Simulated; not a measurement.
# Stack of 2H-HfCl2 under 2H-MoSSe, shifted by two thirds of the diagonal in a perpendicular field, part 2 of 2

Wanted: the out-of-plane response of the stack of 2H-HfCl2 under 2H-MoSSe, shifted by two thirds of the diagonal. A positive field points along +c.

Plane-wave DFT, PBE-D3(BJ), built-in PAW.

So far. Step 2 (Relaxing the slab): The lattice constant a goes from 3.405 to 3.262 Å.

### Step 3. Atoms held, field 0, start network

A sawtooth potential applies the field, turning back in the middle of the vacuum. With the dipole correction the typed value is the field outside the slab. The induced dipole is small, so the SCF threshold is tight.

The cell differs from the one that the last finished run ended in (c 51.002 → 27.856 Å).

File input.yaml:

```yaml
crystal:
  lattice:
    - [3.2619588069, 0.0, 0.0]
    - [-1.6309794035, 2.8249391929, 0.0]
    - [0.0, 0.0, 27.8558650351]
  atoms:
    - { symbol: Cl, position: [0.3333333333, 0.6666666667, 0.3230917435] }
    - { symbol: Hf, position: [0.0, 0.0, 0.3862723784] }
    - { symbol: Cl, position: [0.3333333333, 0.6666666667, 0.4491676622] }
    - { symbol: Se, position: [0.0, 0.0, 0.561699639] }
    - { symbol: Mo, position: [0.6666666667, 0.3333333333, 0.6223935308] }
    - { symbol: S, position: [0.0, 0.0, 0.6769082565] }
kpoints:
  mp_grid: { grid: [18, 18, 1] }
  band_path:
    path: [[0, 0, 0], [0.5, 0, 0], [0.33333333, 0.33333333, 0], [0, 0, 0]]
    npoints: 16
hamiltonian:
  xc: pbe
  dispersion: d3bj
scf:
  occupations: { method: fermi_dirac, width: 0.02585 }
  convergence: { dr2_threshold: 1.0e-10 }
efield:
  axis: 3
  dipole_correction: true
  ramp_position: 0.97
  ramp_width: 0.06
  amplitude: 0
output:
  dos: { projected: true, e_range: [-6, 5] }
  write_potential: true
  write_density: true
  volumetric_format: npy
  elf: true
```

Started as:

```console
$ dft run input.yaml --threads 2 --pin off --max-ram 4096MiB --backend cpu --events-out ev --progress --plain --runs-dir out
```

Numbers of over 12 decimals in the logs are rounded to 6 here.

Log:

```text
[...]
Crystal: 6 atoms, lattice volume = 256.687 Å³
Basis set: ecut = 420 eV, 5121 PW (Γ)
Bands: 46, of which v1, the nominal top of the filled ones, is band 38 counted from 1 (37 counted from 0)
Symmetry: 6 space group operations
[...]
k-points: 37 of 324 (time reversal used)
[...]
SCF iter   1: F=—  HF=-29216.233577 eV  |F-HF|=—  |Δ(HF+E_count)|=         —  Δρ=3.71e-3  dr2=1.40e-1  ethr=1.77e-3  p=-0.085 e·Å  D=-5.98e-2 V/Å  ΔV_dip=1.67 eV  dr2_dipole=3.68e-2  V_vac-E_F(+/−)=5.22/3.55 eV  ⟨swp⟩=9.0  Hψ=7558  notcnv=0
efield: sawtooth ramp at fractional position 0.9700 (set: `efield.ramp_position`, or a place that a band, a saddle search or an elastic batch's reference lends), width 0.0600; the density the first Hamiltonian is built on has a dipole p = -0.085 e·Å; the dipole correction subtracts the counter field D = -5.98e-2 V/Å, which shifts the + side's vacuum level by +1.67 eV against the − side's; the planar-averaged density in the ramp window peaks in size at 2.3e-5 e/Å³
[...]
SCF iter   2: F=—  HF=-29216.237027 eV  |F-HF|=—  |Δ(HF+E_count)|=   3.45e-3  Δρ=3.22e-3  dr2=1.29e-1  ethr=1.85e-4  p=-0.039 e·Å  D=-2.74e-2 V/Å  ΔV_dip=0.76 eV  dr2_dipole=2.07e-2  V_vac-E_F(+/−)=4.52/3.76 eV  ⟨swp⟩=3.4  Hψ=2756  notcnv=0  defer=73
[...]
SCF iter  13: F=-29216.227498 eV  HF=-29216.227498 eV  |F-HF|=1.09e-11  |Δ(HF+E_count)|=  8.37e-11  Δρ=8.51e-8  dr2=8.59e-12  ethr=1.00e-12  p=-0.052 e·Å  D=-3.63e-2 V/Å  ΔV_dip=1.01 eV  dr2_dipole=6.60e-13  V_vac-E_F(+/−)=4.63/3.62 eV  ⟨swp⟩=11.0  Hψ=5082  notcnv=0
SCF 1 converged in 13 iterations: F = -29216.227498 eV  dr2 = 8.59e-12
[...]
NSCF: frozen V_eff on 49 k-points
efield: sawtooth ramp at fractional position 0.9700 (kept from the solve that this one continues, or follows in the run), width 0.0600; the density the first Hamiltonian is built on has a dipole p = -0.052 e·Å; the dipole correction subtracts the counter field D = -3.63e-2 V/Å, which shifts the + side's vacuum level by +1.01 eV against the − side's; the planar-averaged density in the ramp window peaks in size at 6.3e-6 e/Å³
[...]
SCF converged after 13 iterations
Free energy (F): -29216.227498 eV
[...]
Internal energy: -29216.227380 eV  (E = F + TS)
E sigma→0 (E₀):  -29216.227439 eV
Entropy (-TS):   -0.000118 eV (-0.020 meV/atom)
Fermi energy:    3.526497 eV
Dipole field:    D = -0.036335 V/Å  (p = -0.051543 e·Å, saw-weighted, corrected)
Work function:   Φ+ = 4.6295 eV   Φ− = 3.6174 eV
Levels:          The Fermi level and band energies are counted from a zero that moves with the ramp; work functions are not
[...]
--- Band table (eV; the first three rows and the last of 37) ---
  k-point 0: bands = [... 34 lower, 0.8543, 0.8543, 2.1191, 2.4883, 4.8027, 4.8027, 4.8951, 4.8951, ... 4 higher]
  k-point 1: bands = [... 34 lower, 0.7918, 0.9545, 2.1166, 2.4847, 4.7283, 4.8091, 4.8536, 4.9558, ... 4 higher]
  k-point 2: bands = [... 34 lower, 0.6364, 1.0634, 2.0686, 2.4747, 4.5290, 4.6393, 4.7429, 4.9422, ... 4 higher]
  k-point 36: bands = [... 34 lower, -0.7468, 0.0487, 2.0886, 3.4447, 3.6102, 4.9670, 5.3757, 5.6858, ... 4 higher]
```

Run time: 96 s. Hardware: 2 threads of AMD EPYC (Zen 3), shared host; peak memory 0.85 GiB; 3.1 min of CPU time.

This step gave:

```
energy at zero smearing            : -29216.2274 eV
dipole along the normal            : -0.05154 e·Å
gap along the path                 : 0.1655 eV
smallest direct gap along the path : 0.1655 eV
step between the vacuum levels     : 1.012 eV
ionisation energy, upper face      : 4.711 eV
electron affinity, upper face      : 4.546 eV
ionisation energy, lower face      : 3.699 eV
gap, the smaller of path and mesh  : 0.1655 eV
```

Running mean over a fixed 2.8 Å (it still follows the layers) of the planar mean; the ramp of the sawtooth is left out. Electron's electrostatic potential energy less the Fermi level against z:

```csv
z (Å),electron's electrostatic potential energy less the Fermi level (eV)
4,3.62
5,3.62
6,3.59
7,2.97
8,-1.26
9,-5.27
10,-9.84
11,-9.36
12,-8.24
13,-3.24
14,-1.00
15,-2.20
16,-7.81
17,-10.9
18,-11.3
19,-5.01
20,0.244
21,4.11
22,4.61
23,4.63
24,4.63
```

The density of states has structure finer than the step of the table below, so its rows give means over 0.25 eV, whole bins alone (the curve runs from -6 to 2.08 eV). Peaks (eV: height): -5.700: 7.68, -5.200: 12.8, -4.460: 10.2, -3.220: 8.39, -1.070: 7.65, 0.530: 8.31, 0.620: 14.5.

The density of states by energy, zero at the Fermi level of the run, which the smearing sets inside the gap; means over each step:

energy (eV), density of states (states/eV a cell) and a bar:
```
    -5.75        5.9 ######################
    -5.50        5.1 ###################
    -5.25        7.9 ##############################
    -5.00        6.1 #######################
    -4.75        5.1 ###################
    -4.50        6.6 #########################
    -4.25        3.2 ############
    -4.00        1.9 #######
    -3.75        2.0 ########
    -3.50        1.1 ####
    -3.25        4.0 ###############
    -3.00        3.9 ###############
    -2.75        2.8 ##########
    -2.50        2.6 ##########
    -2.25        1.1 ####
    -2.00        3.6 ##############
    -1.75        2.3 #########
    -1.50        2.4 #########
    -1.25        2.3 ########
    -1.00        3.0 ###########
    -0.75        0.7 ###
    -0.50        0.5 ##
    -0.25        0.3 #
     0.00        0.0 
     0.25        0.9 ###
     0.50        5.6 #####################
     0.75        3.4 #############
     1.00        5.2 ####################
     1.25        5.1 ###################
     1.50        3.6 ##############
     1.75        3.9 ###############
```

Projected DOS per atom over height of the atomic layer and energy from the Fermi level. Layers: Cl Hf Cl Se Mo S from below.

Ten even steps from '_' (0.00 states/eV) to '@' (2.53 states/eV), each cell a mean:
```
__--__..==::
__--__::++::
__==__::@@--
__..__::@@..
______--@@..
____________
__..________
__::________
__%%________
__++____..__
______..**..
______..++::
______==..::
______==----
______**====
______..::..
______..--::
..____==****
**..**....::
++..++++++**
**..##......
##..##......
```
Columns: height of the atomic layer (Å) from 9 to 18.9 (not evenly spaced); rows upwards: energy from the Fermi level (eV) from -5.96 to 2.05.

Electronic bands along the path, in eV, zero at the Fermi level of the run, which the smearing sets inside the gap:

```csv
point,band 35,band 36,band 37,band 38,band 39,band 40,band 41,band 42
Γ,-2.67,-2.67,-1.41,-1.04,1.28,1.28,1.37,1.37
halfway,-2.93,-2.75,-2.03,-1.23,0.54,0.89,1.20,1.45
M,-3.24,-2.24,-2.02,-1.53,0.61,1.05,2.08,2.47
halfway,-3.72,-3.24,-1.68,-0.89,0.50,1.33,1.90,2.41
K,-4.27,-3.48,-1.44,-0.08,0.08,1.44,1.85,2.16
halfway,-3.24,-2.54,-2.01,-1.05,0.31,0.80,1.07,1.22
Γ,-2.67,-2.67,-1.41,-1.04,1.28,1.28,1.37,1.37
```

Electrostatic potential energy in the ca plane at fractional y = 1.000, with atoms of Hf and Se and S within 0.2 Å of it. With pseudopotentials it is smooth inside the atoms' cores, unlike the true potential.

Values in eV, 5 rows by 16 columns, each cell a mean:
```
-30 -24   3   6   2 -12 -10   1 -23 -18   7   8   8   8   8   8
 -7  -4   1   5   6  -3  -2  -5  -2   2   7   8   8   8   8   8
  2   2  -1   4   6   4   0 -11   2   6   8   8   8   8   8   8
-14 -10   2   6   5  -9  -4  -2  -7  -3   7   8   8   8   8   8
-32 -27   2   7   1 -10 -10   2 -26 -21   7   8   8   8   8   8
```
Columns run along c (16.0 Å, from fractional 0.36 to 0.94 of the cell; values clipped at the 3rd and 97th percentile), rows up along a (3.3 Å). Atoms in or near the plane, at fractional coordinates: Hf at (0.39, 0.00), Se at (0.56, 0.00), S at (0.68, 0.00).

Valence density in the ca plane at fractional y = 1.000, with atoms of Hf and Se and S within 0.2 Å of it. It is the smooth field of the valence electrons, not physical close to the nuclei.

Values in e/Å³, 5 rows by 16 columns, each cell a mean:
```
 0  0  0  0  9  6  0  0  0  7  3  0  1  1  0  0
 0  0  0  0  1  0  0  0  0  0  0  0  0  0  0  0
 0  0  0  0  0  0  1  0  0  0  0  1  0  0  0  0
 0  0  0  0  1  1  0  0  0  1  1  0  1  0  0  0
 0  0  0  0 13  9  0  0  0 13  4  0  1  1  0  0
```
Columns run along c (16.0 Å, from fractional 0.22 to 0.79 of the cell), rows up along a (3.3 Å). Atoms in or near the plane, at fractional coordinates: Hf at (0.39, 0.00), Se at (0.56, 0.00), S at (0.68, 0.00).

ELF in the ca plane at fractional y = 1.000, with atoms of Hf and Se and S within 0.2 Å of it. It is the smooth field of the valence electrons, not physical close to the nuclei.

Values, 5 rows by 16 columns, each cell a mean:
```
0.00 0.01 0.10 0.17 0.67 0.56 0.17 0.06 0.58 0.66 0.62 0.28 0.64 0.74 0.75 0.17
0.00 0.11 0.54 0.56 0.24 0.23 0.63 0.38 0.22 0.60 0.48 0.21 0.50 0.60 0.28 0.03
0.01 0.19 0.71 0.71 0.27 0.31 0.76 0.54 0.05 0.23 0.22 0.27 0.20 0.18 0.03 0.00
0.00 0.06 0.40 0.43 0.33 0.27 0.49 0.26 0.34 0.72 0.59 0.21 0.63 0.76 0.46 0.06
0.00 0.00 0.05 0.15 0.74 0.66 0.12 0.04 0.63 0.56 0.56 0.30 0.55 0.66 0.80 0.21
```
Columns run along c (16.0 Å, from fractional 0.22 to 0.79 of the cell), rows up along a (3.3 Å). Atoms in or near the plane, at fractional coordinates: Hf at (0.39, 0.00), Se at (0.56, 0.00), S at (0.68, 0.00).

The gap is 0.17 eV, with the valence edge 4.71 eV and the conduction edge 4.55 eV under the upper vacuum level. Spin-orbit coupling, left out in this run, matters for the bands of elements this heavy.

### Step 4. Single point, field 0.1 V/Å

Edit input.yaml of step 3 so:

```diff
@@ -26,7 +26,6 @@
   dipole_correction: true
-  ramp_position: 0.97
-  ramp_width: 0.06
-  amplitude: 0
+  ramp_position: 0.9551
+  ramp_width: 0.0908
+  amplitude: 0.1
 output:
-  dos: { projected: true, e_range: [-6, 5] }
   write_potential: true
@@ -34,2 +33 @@
   volumetric_format: npy
-  elf: true
```

Log:

```text
[...]
Crystal: 6 atoms, lattice volume = 256.687 Å³
Basis set: ecut = 420 eV, 5121 PW (Γ)
Bands: 46, of which v1, the nominal top of the filled ones, is band 38 counted from 1 (37 counted from 0)
Symmetry: 6 space group operations
[...]
k-points: 37 of 324 (time reversal used)
[...]
k-point 0: bands = [... 34 lower, 0.9094, 0.9094, 2.1562, 2.4699, 4.7595, 4.7595, 4.9520, 4.9520, ... 4 higher]
  k-point 1: bands = [... 34 lower, 0.8467, 1.0061, 2.1604, 2.4600, 4.6834, 4.8099, 4.8660, 5.0147, ... 4 higher]
  k-point 2: bands = [... 34 lower, 0.6908, 1.1126, 2.1257, 2.4367, 4.5015, 4.6722, 4.8033, 4.9556, ... 4 higher]
  k-point 36: bands = [... 34 lower, -0.6881, 0.1072, 2.1438, 3.4001, 3.6647, 5.0206, 5.4305, 5.6395, ... 4 higher]
[key lines of the parts left out:]
SCF converged after 17 iterations
Free energy (F): -29216.225042 eV
Fermi energy:    3.531520 eV
Dipole field:    D = 0.001578 V/Å  (p = 0.002238 e·Å, saw-weighted, corrected)
```

Wall time 1.8 min (2 threads); peak memory 0.84 GiB; 3.5 min of CPU time.

The dipole is 0.00224 e·Å, 0.0538 e·Å from its value without field, and the gap 0.265 eV.

### Step 5. Atoms held, field -0.1 V/Å

Edit input.yaml of step 4 so:

```diff
@@ -28,3 +28,3 @@
   ramp_width: 0.0908
-  amplitude: 0.1
+  amplitude: -0.1
 output:
```

Log:

```text
[...]
Crystal: 6 atoms, lattice volume = 256.687 Å³
Basis set: ecut = 420 eV, 5121 PW (Γ)
Bands: 46, of which v1, the nominal top of the filled ones, is band 38 counted from 1 (37 counted from 0)
Symmetry: 6 space group operations
[...]
k-points: 37 of 324 (time reversal used)
[...]
k-point 0: bands = [... 34 lower, 0.8102, 0.8102, 2.0799, 2.5071, 4.8215, 4.8215, 4.8590, 4.8590, ... 4 higher]
  k-point 1: bands = [... 34 lower, 0.7477, 0.9125, 2.0738, 2.5069, 4.7468, 4.7750, 4.8778, 4.9128, ... 4 higher]
  k-point 2: bands = [... 34 lower, 0.5929, 1.0229, 2.0194, 2.5031, 4.5242, 4.6307, 4.6970, 4.8990, ... 4 higher]
  k-point 36: bands = [... 34 lower, -0.7949, 0.0004, 2.0442, 3.4736, 3.5681, 4.9226, 5.3312, 5.7191, ... 4 higher]
[key lines of the parts left out:]
SCF converged after 16 iterations
Free energy (F): -29216.235395 eV
Fermi energy:    3.519640 eV
Dipole field:    D = -0.075158 V/Å  (p = -0.106615 e·Å, saw-weighted, corrected)
```

It took 1.7 min on 2 threads; peak memory 0.84 GiB; 3.4 min of CPU time.

The dipole is -0.107 e·Å, -0.0551 e·Å from its value without field, and the gap 0.094 eV.

### Step 6. Response, atoms held

This step: plane-wave DFT, PBE-D3(BJ), built-in PAW; response to a field along the normal, atoms held.

The dipoles give the slope, and the difference of two potentials shows where the field is screened.

This step gave:

```yaml
equivalent_conductor_thickness_p_eps_0ae: 10.69 Å
distance_between_the_outer_atoms: 9.856 Å
```

The dipole of the cell by applied field:

```csv
applied field (V/Å),dipole of the cell (e·Å)
-0.1000,-0.107
0.0000,-0.0515
0.1000,0.00224
```

Local field over the applied field, running mean. From the potentials at -0.1 and 0.1 V/Å; running mean over 2.8 Å. The local field over applied field by z:

```csv
z (Å),local field over applied field
4.5,0.999
5.0,0.997
5.5,0.991
6.0,0.974
6.5,0.931
7.0,0.838
7.5,0.699
8.0,0.541
8.5,0.391
9.0,0.265
9.5,0.166
10.0,0.115
10.5,0.100
11.0,0.0938
11.5,0.0851
12.0,0.0967
12.5,0.146
13.0,0.199
13.5,0.235
14.0,0.246
14.5,0.232
15.0,0.185
15.5,0.120
16.0,0.0669
16.5,0.0402
17.0,0.0300
17.5,0.0379
18.0,0.0666
18.5,0.128
19.0,0.238
19.5,0.386
20.0,0.549
20.5,0.705
21.0,0.842
21.5,0.932
22.0,0.974
22.5,0.991
23.0,0.997
23.5,0.999
```

The induced electron density oscillates, so the rows of the table below give means over windows of 1 Å about each position, cut where the curve ends. Its maxima inside the range that stand out by 2 % of the span (Å: e/Å³ per V/Å): 8.1: 0.00370, 10.4: 0.00104, 11.8: 5.3e-4, 14.7: 0.00191, 17.0: -1.3e-4, 17.7: 3.9e-4, 19.0: -8.7e-4. Its minima: 9.7: -0.00107, 11.2: -3.6e-4, 13.3: -0.00191, 16.7: -5.0e-4, 17.3: -2.9e-4, 18.7: -0.00103, 19.9: -0.00358.

Electrons, planar mean, per unit field. The induced electron density by z; means over each step:

z (Å), induced electron density (e/Å³ per V/Å) and a bar from the least value:
```
        5    0.00001 ###############
        6    0.00011 ###############
        7    0.00085 ###################
        8    0.00304 ##############################
        9    0.00102 ####################
       10   -0.00020 ##############
       11    0.00023 ################
       12    0.00010 ###############
       13   -0.00143 ########
       14    0.00008 ###############
       15    0.00134 ######################
       16    0.00032 ################
       17   -0.00026 ##############
       18    0.00003 ###############
       19   -0.00131 ########
       20   -0.00298 
       21   -0.00085 ###########
       22   -0.00011 ##############
       23   -0.00001 ###############
```

The smaller of the gaps on the path and on the k-mesh, counted as 0 under 0.03 eV. Table of gap by applied field:

```csv
applied field (V/Å),gap (eV)
-0.1000,0.0944
0.0000,0.166
0.1000,0.265
```

By hand: between -0.1 and 0.1 V/Å the dipole changes by 0.1089 e·Å, a slope of 0.5443 e·Å²/V. A perfect conductor of thickness t has p = ε₀AEt, so t = 180.95 × 0.5443 / 9.215 = 10.69 Å (e/ε₀ = 180.95 V·Å, A in Å²).

The induced dipole is that of a conductor 10.69 Å thick.

### Step 7. What came out

| Item | Value |
| --- | --- |
| gap without field | 0.166 eV |
| ionisation energy, upper face | 4.71 eV |
| electron affinity, upper face | 4.55 eV |
| step between the vacuum levels | 1.01 eV |
| equivalent conductor thickness, atoms held | 10.7 Å |

The induced dipole equals that of a perfect conductor 10.69 Å thick, while the outer atoms lie 9.86 Å apart; an out-of-plane ε follows only once a thickness t is chosen, by 1 − 1/ε = 10.69 Å / t. The two faces differ: the vacuum level above lies 1.01 eV higher than the one below. The gap goes from 0.17 eV to 0.09 eV at -0.1 V/Å. With the field reversed the gap is 0.26 eV at 0.1 V/Å. Semilocal functionals give gaps that are too small, and excitons are not included. Spin-orbit coupling is left out, which matters for the bands of elements this heavy.

[Logs are printed without paths, hosts, clocks, repeated set-up lines and the standing remarks that a program may print on its own settings, such as how far it seeks lower states.]

[Hosts, paths, dates, database ids (printed as entryN), source tags and the programs' standing remarks are cut or masked in the printed files.]

[Maps of the electrostatic potential energy from the program leave out the sawtooth potential of an applied field or a dipole correction, so their vacuum need not be flat; planar profiles and work functions include it.]

[The density of states shown here was stored with 400 of the rows of the run's finer table, so its peaks can read low, often by over a quarter, or be missed, and its means over a window can be off by a tenth or more.]
